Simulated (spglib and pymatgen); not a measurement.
```yaml
crystal:
  lattice:
    - [9.76309, 0.00000, 0.00000]
    - [0.00000, 3.36249, 0.00000]
    - [-4.78847, 0.00000, 14.30077]
  atoms:
    - { symbol: Ta, position: [0.47750, 0.75000, 0.11630] }
    - { symbol: Ta, position: [0.52250, 0.25000, 0.88370] }
    - { symbol: Ta, position: [0.10990, 0.75000, 0.79670] }
    - { symbol: Ta, position: [0.89010, 0.25000, 0.20330] }
    - { symbol: Ta, position: [0.15580, 0.75000, 0.45860] }
    - { symbol: Ta, position: [0.84420, 0.25000, 0.54140] }
    - { symbol: S, position: [0.37550, 0.75000, 0.93580] }
    - { symbol: S, position: [0.62450, 0.25000, 0.06420] }
    - { symbol: S, position: [0.72280, 0.75000, 0.90380] }
    - { symbol: S, position: [0.27720, 0.25000, 0.09620] }
    - { symbol: S, position: [0.56500, 0.75000, 0.77130] }
    - { symbol: S, position: [0.43500, 0.25000, 0.22870] }
    - { symbol: S, position: [0.91050, 0.75000, 0.08870] }
    - { symbol: S, position: [0.08950, 0.25000, 0.91130] }
    - { symbol: S, position: [0.08640, 0.75000, 0.27890] }
    - { symbol: S, position: [0.91360, 0.25000, 0.72110] }
    - { symbol: S, position: [0.72720, 0.75000, 0.24470] }
    - { symbol: S, position: [0.27280, 0.25000, 0.75530] }
    - { symbol: S, position: [0.66960, 0.75000, 0.56860] }
    - { symbol: S, position: [0.33040, 0.25000, 0.43140] }
    - { symbol: S, position: [0.04140, 0.75000, 0.59240] }
    - { symbol: S, position: [0.95860, 0.25000, 0.40760] }
    - { symbol: S, position: [0.67910, 0.75000, 0.43400] }
    - { symbol: S, position: [0.32090, 0.25000, 0.56600] }
```

**Question.** Give the reciprocal lattice vectors (with 2π) and the volume of the Brillouin zone.

**Answer.** rows in 1/Å:
```
0.6436  0.0000  0.2155
0.0000  1.8686  0.0000
0.0000  0.0000  0.4394
```

Zone volume 0.5284 Å⁻³.

**Question.** How many irreducible k-points remain of a Γ-centred 4×10×3 mesh, with time reversal?

**Answer.** 42 of 120.

Structure: Materials Project mp-30527, relaxed with DFT. (spglib and pymatgen; tolerance 0.01 Å.)
